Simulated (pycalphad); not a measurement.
Source of the numbers: pycalphad with the COST 507 light-alloy database (1999); pressure 1 atm. The data set is of 1999 and partly superseded. Kinetics are ignored, which matters at the lower temperatures.

**Al-1.56Li-0.35Mg (at.%): equilibrium cooling sequence**

| T (K) | phases above | phases below |
|---|---|---|
| 932.5 | LIQUID | FCC_A1 + LIQUID |
| 928.9 | FCC_A1 + LIQUID | FCC_A1 |
| 437.0 | FCC_A1 | ALLI + FCC_A1 |

Changes were sought between steps of 20 K, so a narrower field can be missed.

Database names, with the compositions (at.%) that they take in these runs: ALLI: Al 52 Li 47. FCC_A1 is fcc.
